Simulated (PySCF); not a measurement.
Gas-phase reaction: N₂ + 6 F → 2 NF₃

Computed with PySCF and rigid-rotor harmonic-oscillator thermochemistry at 1 bar. 'Table' is the NASA 1993 thermochemical table (part measured, part estimated). After a fit of one offset per element over all species, the range-separated, M06-2X, PBE0/def2-QZVP and CCSD(T)/def2-TZVPP enthalpies, where run, lie to one side of the table for NF₃ (-20 kJ/mol): a fault of the table's entry, another state or a shared error of the levels is possible; this was not checked at source. † marks an energy on the PBE0/def2-TZVP geometry and frequencies; other levels use their own. 6-31G* has spherical d functions here. Open shells (unrestricted): F (multiplicity 2); the rest are closed-shell singlets. Spin-orbit splitting is ignored; it lowers the true energy and changes the entropy of F.

Levels: a) PBE0/def2-TZVP; b) r2SCAN/def2-TZVP†; c) BLYP/def2-TZVP†; d) HF/6-31G*; e) PBE0/def2-SVP†.

Task: Order the levels by the distance of their ΔH°(298 K) from the table for this reaction, closest first.

Result: a (-48 kJ), e (-68 kJ), b (-105 kJ), c (-135 kJ), d (+907 kJ)

The table gives -740 kJ. The order holds for this reaction alone, and for the 1993 entries, some of which have been revised since.
